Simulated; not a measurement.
Eight cases of bond dissociation energy of first-row species (electronic energies, kJ/mol), geometries: B3LYP-D3(BJ)/def2-TZVP. Functionals by the program in def2-TZVPD; columns hold the difference against the high level (AFQMC by cisd_afqmc): A = CCSD(T)/CBS(cc-pVQZ,cc-pV5Z) + [CCSDT(Q) - CCSD(T)]/cc-pVDZ + core + X2C; B = CCSD(T)/CBS(cc-pVQZ,cc-pV5Z) + [CCSDT(Q) - CCSD(T)]/cc-pVQZ + [CCSDTQ - CCSDT(Q)]/cc-pVDZ + core + X2C; C = CCSD(T)/CBS(cc-pVQZ,cc-pV5Z) + [CCSDT(Q) - CCSD(T)]/cc-pVTZ + [CCSDTQ - CCSDT(Q)]/cc-pVDZ + core + X2C; D = CCSD(T)/CBS(cc-pVTZ,cc-pVQZ) + [CCSDT(Q) - CCSD(T)]/cc-pVDZ + core + X2C. The cases were drawn at random from those of this class that have a high level and all functionals, leaving out states under which another spin lies or may lie. Left out are anions, K, Ca, elements past Kr, ionisation of Li, Na and Mg, pi-pi* triplets of linear molecules and other triplets made from a closed-shell parent. Runs that doubt their state, and full CI more than 15 mEh from coupled cluster, are set aside; a case stays where another high level and all functionals remain. AFQMC serves as high level only in triple zeta or larger, with a steady walk, a bar under 0.8 kcal/mol and agreement with other high levels or trials where they ran; where none ran, an unstable determinant or (outside 3d species) a high T1 diagnostic also bars it, so strongly correlated cases are thinned. No case was kept or dropped by the size of a functional's miss. Each difference is the functional minus the high level; affinities count positive where energy is released, gaps as the second state minus the first. UHF or UKS for unpaired electrons; spin-orbit terms are left out. CBS(X,Y): correlation extrapolated as X^-3, Hartree-Fock from the larger set (Q,5: extrapolated as (X+1)exp(-9√X)). A bracket is a step between two methods taken in the basis named. Functionals run without relativity, which enters their misses. 'core' is core correlation in cc-pwCVTZ, 'X2C' scalar relativity in cc-pVTZ-DK, both at CCSD(T). Where a partner has so few electrons that a lower coupled-cluster level is exact, that level stands in. The restricted determinant of F2 (FF, singlet) is unstable towards broken spin symmetry in at least one set run. The UHF reference of C3H5 ([CH2]C=C, doublet) is spin-contaminated (<S^2> up to 0.20 over the pure value in the sets run).

```csv
case,level,value
"C4H8 (SMILES C(CC)=C) → C3H5 (SMILES C=C[CH2], doublet) + CH3 (SMILES [CH3], doublet)",D,341.4
"C3H7N (SMILES C1C(N)C1) → C3H5 (SMILES [CH]1CC1, doublet) + NH2 (SMILES [NH2], doublet)",D,429.0
"C3H6 (prop-1-ene, SMILES C=CC) → C3H5 (SMILES [CH2]C=C, doublet) + H (doublet)",D,397.0
"F2 (molecular fluorine, SMILES FF) → 2 F (doublet)",B,162.8
"BNH4 (SMILES BN) → BH2 (SMILES [BH2], doublet) + NH2 (SMILES [NH2], doublet)",C,622.5
"C3H8O (SMILES C(C)CO) → CH3 (SMILES [CH3], doublet) + C2H5O (SMILES [CH2]CO, doublet)",D,408.1
"B2F4 (difluoroboranyl(difluoro)borane, SMILES B(F)(F)B(F)F) → 2 BF2 (SMILES [B](F)F, doublet)",A,441.3
"CH3NO (SMILES C(=O)N) → CH2NO (SMILES N[C]=O, doublet) + H (doublet)",A,420.0
```

Problem. Predict the difference of PBE, B3LYP, PBE0 for each case and sum up.

Solution. 
| case | PBE | B3LYP | PBE0 |
|---|---|---|---|
| C4H8 (SMILES C(CC)=C) → C3H5 (SMILES C=C[CH2], doublet) + CH3 (SMILES [CH3], doublet) | -16.2 | -36.7 | -18.8 |
| C3H7N (SMILES C1C(N)C1) → C3H5 (SMILES [CH]1CC1, doublet) + NH2 (SMILES [NH2], doublet) | -12.9 | -34.4 | -17.7 |
| C3H6 (prop-1-ene, SMILES C=CC) → C3H5 (SMILES [CH2]C=C, doublet) + H (doublet) | -22.2 | -16.6 | -21.0 |
| F2 (molecular fluorine, SMILES FF) → 2 F (doublet) | 56.6 | -9.1 | -17.7 |
| BNH4 (SMILES BN) → BH2 (SMILES [BH2], doublet) + NH2 (SMILES [NH2], doublet) | -1.8 | -19.4 | -11.6 |
| C3H8O (SMILES C(C)CO) → CH3 (SMILES [CH3], doublet) + C2H5O (SMILES [CH2]CO, doublet) | -13.9 | -33.6 | -17.2 |
| B2F4 (difluoroboranyl(difluoro)borane, SMILES B(F)(F)B(F)F) → 2 BF2 (SMILES [B](F)F, doublet) | -24.8 | -22.3 | -20.4 |
| CH3NO (SMILES C(=O)N) → CH2NO (SMILES N[C]=O, doublet) + H (doublet) | -22.2 | -12.4 | -17.2 |
PBE: mean -7.2, mean absolute 21.3, median absolute 19.2, largest +56.6; B3LYP: mean -23.1, mean absolute 23.1, median absolute 20.8, largest -36.7; PBE0: mean -17.7, mean absolute 17.7, median absolute 17.7, largest -21.0 kJ/mol. PBE lies above in 1 and below in 7 of the eight.
